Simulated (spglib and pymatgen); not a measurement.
Film: LuAsO4, I4₁/amd, origin choice 1 (No. 141), a = b = 6.9107 Å, c = 6.2190 Å, α = β = γ = 90.00°.

Substrate: SrTiO3, Pm-3m (No. 221), a = b = c = 3.9127 Å, α = β = γ = 90.00°; face (001).

Task: Find a small coincidence cell for low-index faces of LuAsO4 on SrTiO3 (001), and its misfit.

Result: This is not unique; one that fits is lattice matching after Zur and McGill, cells up to 250 Å², about 3 % in length and 1 % in angle, strain as put on the film; geometry alone, chemistry at the interface ignored.

| film face | film meshes | substrate meshes | area (Å²) | side 1 (Å) | side 2 (Å) | angle (°) | strain 1 (%) | strain 2 (%) |
|---|---|---|---|---|---|---|---|---|
| (001) | 4 | 13 | 199.0 | 14.11 | 14.11 | 90.0 | +2.1 | +2.1 |
| (100) | none | – | – | – | – | – | – | – |
| (110) | 8 | 16 | 244.9 | 15.65 | 16.13 | 76.0 | -1.1 | +2.0 |
| (101) | none | – | – | – | – | – | – | – |

SrTiO3: Coordinates from mp-5229 of the Materials Project (computed, not measured).

Structure: Materials Project mp-7644, relaxed with DFT. Worked out with spglib and pymatgen to 0.01 Å.
